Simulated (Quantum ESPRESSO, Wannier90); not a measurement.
## Wannierisation of Co (fcc (Cu type), model phase)

```xyz
1
Lattice="0.0000 1.7567 1.7567 1.7567 0.0000 1.7567 1.7567 1.7567 0.0000" Properties=species:S:1:pos:R:3 pbc="T T T"
Co     0.0000     0.0000     0.0000
```
Starting moments (μB, in the order of the record's atoms Co): 3.0.

Cell from Materials Project (mp-102), symmetrised, no further relaxation. This isn't the element's usual structure (hcp); take it as a model of another phase. Computed values, not measurements, from PBE: Quantum ESPRESSO (norm-conserving PseudoDojo potentials, cutoff 77 Ry, spinors with spin-orbit coupling, ferromagnetic start along z) on a Γ-centred 10×10×10 mesh, then Wannier90. Density: 20×20×20 mesh, cold smearing 0.01 Ry. Only the ferromagnetic state was computed.

A tight-binding model is made by disentanglement and projection with no localisation steps (num_iter = 0), so the 18 orbitals stay atom-like: hydrogen-like Co: s;p;d, axes along x, y, z; frozen window up to 3.00 eV relative to the Fermi level. It follows pw.x to 6.8 meV rms for states up to 1.0 eV relative to the Fermi level. Matrix elements depend on this choice of orbitals and windows.

The 45 largest hoppings ⟨m,0|H|n,R⟩ between different sites (one of each Hermitian pair; signs follow the real orbitals' lobes; the list may end inside a set of equal values):

```csv
m,n,R,distance of the centres (Å),t (eV),Im t (eV)
Co1 pz↓,Co1 py↓,0 1 -1,2.48,-2.518,0.000
Co1 py↓,Co1 pz↓,0 1 -1,2.48,-2.518,0.000
Co1 pz↓,Co1 px↓,0 1 0,2.48,2.518,0.000
Co1 px↓,Co1 pz↓,0 1 0,2.48,2.518,0.000
Co1 pz↓,Co1 px↓,1 0 -1,2.48,-2.518,0.000
Co1 px↓,Co1 pz↓,1 0 -1,2.48,-2.518,0.000
Co1 pz↓,Co1 py↓,1 0 0,2.48,2.518,0.000
Co1 py↓,Co1 pz↓,1 0 0,2.48,2.518,0.000
Co1 px↓,Co1 py↓,0 0 1,2.48,2.515,-0.019
Co1 py↓,Co1 px↓,0 0 1,2.48,2.515,0.019
Co1 px↓,Co1 py↓,1 -1 0,2.48,-2.515,-0.019
Co1 py↓,Co1 px↓,1 -1 0,2.48,-2.515,0.019
Co1 pz↑,Co1 py↑,0 1 -1,2.48,-2.498,0.000
Co1 py↑,Co1 pz↑,0 1 -1,2.48,-2.498,0.000
Co1 pz↑,Co1 px↑,0 1 0,2.48,2.498,0.000
Co1 px↑,Co1 pz↑,0 1 0,2.48,2.498,0.000
Co1 pz↑,Co1 px↑,1 0 -1,2.48,-2.498,0.000
Co1 px↑,Co1 pz↑,1 0 -1,2.48,-2.498,0.000
Co1 pz↑,Co1 py↑,1 0 0,2.48,2.498,0.000
Co1 py↑,Co1 pz↑,1 0 0,2.48,2.498,0.000
Co1 px↑,Co1 py↑,0 0 1,2.48,2.498,0.008
Co1 py↑,Co1 px↑,0 0 1,2.48,2.498,-0.008
Co1 px↑,Co1 py↑,1 -1 0,2.48,-2.498,0.008
Co1 py↑,Co1 px↑,1 -1 0,2.48,-2.498,-0.008
Co1 s↓,Co1 py↓,0 1 -1,2.48,-1.710,0.000
Co1 py↓,Co1 s↓,0 1 -1,2.48,1.710,0.000
Co1 s↓,Co1 px↓,0 1 0,2.48,1.710,0.000
Co1 px↓,Co1 s↓,0 1 0,2.48,-1.710,0.000
Co1 s↓,Co1 px↓,1 0 -1,2.48,-1.710,0.000
Co1 px↓,Co1 s↓,1 0 -1,2.48,1.710,0.000
Co1 s↓,Co1 py↓,1 0 0,2.48,1.710,0.000
Co1 py↓,Co1 s↓,1 0 0,2.48,-1.710,0.000
Co1 s↓,Co1 pz↓,0 1 -1,2.48,1.709,0.000
Co1 pz↓,Co1 s↓,0 1 -1,2.48,-1.709,0.000
Co1 s↓,Co1 pz↓,0 1 0,2.48,1.709,0.000
Co1 pz↓,Co1 s↓,0 1 0,2.48,-1.709,0.000
Co1 s↓,Co1 pz↓,1 0 -1,2.48,1.709,0.000
Co1 pz↓,Co1 s↓,1 0 -1,2.48,-1.709,0.000
Co1 s↓,Co1 pz↓,1 0 0,2.48,1.709,0.000
Co1 pz↓,Co1 s↓,1 0 0,2.48,-1.709,0.000
Co1 s↓,Co1 px↓,0 0 1,2.48,1.706,0.001
Co1 s↓,Co1 py↓,0 0 1,2.48,1.706,-0.001
Co1 px↓,Co1 s↓,0 0 1,2.48,-1.706,0.001
Co1 py↓,Co1 s↓,0 0 1,2.48,-1.706,-0.001
Co1 s↓,Co1 px↓,1 -1 0,2.48,-1.706,0.001
```
